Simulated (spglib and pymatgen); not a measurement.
An unreduced description of a crystal follows.

```
Ti11CuP8
1.0
    9.75167     5.24339   -17.74476
    4.70831    -7.49929     4.68641
  -14.86215    -0.68366    11.29802
Cu P Ti
2 16 22
Direct
  0.79884   0.41251   0.26390
  0.79884   0.91251   0.76390
  0.58054   0.78021   0.91330
  0.11374   0.43311   0.59940
  0.34774   0.20541   0.10570
  0.75254   0.28021   0.58530
  0.83574   0.70541   0.09370
  0.24994   0.61961   0.42210
  0.62984   0.78261   0.46500
  0.48394   0.39191   0.92840
  0.07254   0.89191   0.01700
  0.88964   0.54241   0.48460
  0.84514   0.54481   0.94250
  0.96784   0.04241   0.06280
  0.01714   0.04481   0.61450
  0.76194   0.11961   0.43410
  0.52514   0.93311   0.51080
  0.70804   0.28261   0.04320
  0.26474   0.11011   0.42740
  0.17814   0.97991   0.71060
  0.79884   0.91251   0.26390
  0.33294   0.71491   0.10040
  0.54204   0.05761   0.65220
  0.41954   0.84511   0.81720
  0.34584   0.55761   0.95600
  0.25184   0.26741   0.57180
  0.35604   0.32491   0.23350
  0.07684   0.68451   0.31390
  0.55434   0.47991   0.58680
  0.06484   0.18451   0.80190
  0.24164   0.50011   0.29430
  0.04334   0.34511   0.94100
  0.05564   0.76741   0.87560
  0.86954   0.21491   0.13700
  0.53124   0.00011   0.08390
  0.06644   0.82491   0.44390
  0.53284   0.64051   0.72590
  0.52084   0.14051   0.21390
  0.72814   0.61011   0.39080
  0.79884   0.41251   0.76390
```

### Question
Determine the space group and list the independent atoms.

### Answer
Orthorhombic, point group mmm, Pearson symbol oP40; the primitive cell holds 40 atoms. Sites, in one of the equivalent choices of origin:

Space group Pbam (No. 55); a = 9.406 Å, b = 18.360 Å, c = 3.450 Å, α = 90.00°, β = 90.00°, γ = 90.00°

| atom | site | symmetry | x | y | z |
|---|---|---|---|---|---|
| Ti | 4h | ..m | 0.2683 | 0.3024 | 0.5000 |
| Ti | 4g | ..m | 0.1881 | 0.4326 | 0.0000 |
| Ti | 4g | ..m | 0.3552 | 0.0876 | 0.0000 |
| Ti | 4h | ..m | 0.0981 | 0.1451 | 0.5000 |
| Ti | 4g | ..m | 0.0060 | 0.2720 | 0.0000 |
| Ti | 2a | ..2/m | 0.0000 | 0.0000 | 0.0000 |
| Cu | 2d | ..2/m | 0.0000 | 0.5000 | 0.5000 |
| P | 4g | ..m | 0.2440 | 0.2071 | 0.0000 |
| P | 4h | ..m | 0.0391 | 0.3701 | 0.5000 |
| P | 4h | ..m | 0.2057 | 0.0206 | 0.5000 |
| P | 4g | ..m | 0.4140 | 0.3677 | 0.0000 |

Structure: Materials Project mp-1208222, relaxed with DFT. (spglib and pymatgen; tolerance 0.01 Å.)
